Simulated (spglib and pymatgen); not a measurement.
```cif
data_Hg12Sr4
_chemical_formula_sum 'Sr4 Hg12'
_space_group_name_H-M_alt 'Cmcm'
_space_group_IT_number 63
_space_group_name_Hall '-C 2c 2'
_cell_length_a 6.81496
_cell_length_b 12.55386
_cell_length_c 5.33711
_cell_angle_alpha 90.000
_cell_angle_beta 90.000
_cell_angle_gamma 90.000
loop_
_atom_site_label
_atom_site_type_symbol
_atom_site_symmetry_multiplicity
_atom_site_Wyckoff_symbol
_atom_site_fract_x
_atom_site_fract_y
_atom_site_fract_z
_atom_site_occupancy
Sr1 Sr 4 c 0.00000 0.66609 0.25000 1
Hg1 Hg 8 g 0.26756 0.42222 0.25000 1
Hg2 Hg 4 c 0.00000 0.15719 0.25000 1
```

Q: Describe the stacking of atomic layers parallel to (011) and the surface mesh of an ideal cut.

A: Surface mesh 6.815 Å × 13.641 Å, angle 90.0°, area 92.96 Å². The stacking repeats (up to a lateral shift) every 2.456 Å. Layers (atoms within 0.1 Å grouped), per mesh:

| layer | height (Å) | atoms | gap to next (Å) |
|---|---|---|---|
| 1 | 0.02 | Sr Hg | 0.41 |
| 2 | 0.43 | Hg2 | 0.76 |
| 3 | 1.20 | Hg2 | 0.41 |
| 4 | 1.61 | Hg Sr | 0.87 |

The structure is the DFT-relaxed one (GGA, GGA+U or r2SCAN) of Materials Project entry mp-1080094. Analysis: spglib and pymatgen, 0.01 Å.
